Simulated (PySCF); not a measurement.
Gas-phase reaction: B2O + 2 Cl + H ⇌ BCl2OH + B

Energies from PySCF, thermal terms from the rigid-rotor harmonic-oscillator model, ideal gas at 1 bar. † marks an energy on the PBE0/def2-TZVP geometry and frequencies; other levels use their own. MP2 freezes the core. Open shells (unrestricted): Cl (multiplicity 2), H (multiplicity 2), B (multiplicity 2); the rest are closed-shell singlets. Spin-orbit splitting is ignored; it lowers the true energy and changes the entropy of Cl, B. BCl2OH: computed as isolated molecules; such fragments, hydroxides, amides, oligomers or adducts are transient or little studied in the gas. MP2 isn't extrapolated to the basis-set limit. Strong static correlation: B2O.

MP2/def2-TZVPP† gives ΔH°(298 K) = -706 kJ.

### Question
What do ωB97X-V/def2-TZVP†, BLYP/def2-TZVP†, PBE0/def2-TZVP give?

### Answer
ωB97X-V/def2-TZVP†: -686 kJ; BLYP/def2-TZVP†: -643 kJ; PBE0/def2-TZVP: -696 kJ. For scale, ΔH°(298 K) is -706 kJ at this level, -672 kJ at ωB97M-V/def2-TZVP†, and runs from -813 to -475 kJ over the 20 levels computed.
